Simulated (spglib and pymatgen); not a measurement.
```cif
data_Ag2FeKO8V2
_chemical_formula_sum 'K1 V2 Fe1 Ag2 O8'
_space_group_name_H-M_alt 'P-3'
_space_group_IT_number 147
_space_group_name_Hall '-P 3'
_cell_length_a 5.53628
_cell_length_b 5.53628
_cell_length_c 7.47332
_cell_angle_alpha 90.000
_cell_angle_beta 90.000
_cell_angle_gamma 120.000
loop_
_atom_site_label
_atom_site_type_symbol
_atom_site_symmetry_multiplicity
_atom_site_Wyckoff_symbol
_atom_site_fract_x
_atom_site_fract_y
_atom_site_fract_z
_atom_site_occupancy
K1 K 1 b 0.00000 0.00000 0.50000 1
V1 V 2 d 0.33333 0.66667 0.23300 1
Fe1 Fe 1 a 0.00000 0.00000 0.00000 1
Ag1 Ag 2 d 0.66667 0.33333 0.22800 1
O1 O 2 d 0.33333 0.66667 0.45880 1
O2 O 6 g 0.25095 0.32880 0.15980 1
```

Question: List the strongest reflections for Cu Kα radiation (λ = 1.54184 Å).

Answer: Simulated powder pattern, Cu Kα, λ = 1.54184 Å (kinematic, ideal powder, no thermal factors, no anomalous dispersion; the 30 strongest lines at most, above 1 %, up to 2θ = 90°):

| 2θ (°) | I/Imax (%) | hkl |
|---|---|---|
| 11.84 | 15 | (0001) |
| 18.51 | 9.7 | (1 0 -1 0) |
| 22.03 | 20 | (1 0 -1 1)+(0 1 -1 1) |
| 23.81 | 22 | (0002) |
| 30.33 | 78 | (1 0 -1 2)+(0 1 -1 2) |
| 32.34 | 100 | (1 1 -2 0) |
| 34.55 | 2.8 | (1 1 -2 1)+(2 -1 -1 1) |
| 36.05 | 7.2 | (0003) |
| 37.52 | 4.8 | (2 0 -2 0) |
| 39.48 | 14 | (2 0 -2 1)+(0 2 -2 1) |
| 40.56 | 19 | (2 -1 -1 2)+(1 1 -2 2) |
| 40.82 | 12 | (0 1 -1 3)+(1 0 -1 3) |
| 44.92 | 33 | (0 2 -2 2)+(2 0 -2 2) |
| 48.74 | 6.6 | (0004) |
| 51.92 | 5.6 | (2 1 -3 1)+(3 -2 -1 1) |
| 53.01 | 7.0 | (2 0 -2 3)+(0 2 -2 3) |
| 56.43 | 26 | (2 1 -3 2)+(3 -1 -2 2) |
| 57.68 | 23 | (3 0 -3 0) |
| 59.71 | 31 | (2 -1 -1 4)+(1 1 -2 4) |
| 63.29 | 6.4 | (3 0 -3 2)+(0 3 -3 2) |
| 63.48 | 6.7 | (1 2 -3 3)+(3 -2 -1 3) |
| 67.70 | 12 | (2 2 -4 0) |
| 71.77 | 4.1 | (2 -1 -1 5)+(1 1 -2 5) |
| 72.88 | 3.9 | (2 2 -4 2)+(4 -2 -2 2) |
| 75.96 | 9.5 | (4 -3 -1 2)+(4 -1 -3 2) |
| 78.81 | 11 | (3 0 -3 4)+(0 3 -3 4) |
| 79.51 | 4.7 | (1 0 -1 6)+(0 1 -1 6) |
| 82.17 | 3.1 | (4 -1 -3 3)+(3 1 -4 3) |
| 84.98 | 3.7 | (4 0 -4 2)+(0 4 -4 2) |
| 87.77 | 8.7 | (2 2 -4 4)+(4 -2 -2 4) |

Coordinates from mp-1103811 of the Materials Project (computed, not measured). (spglib and pymatgen; tolerance 0.01 Å.)
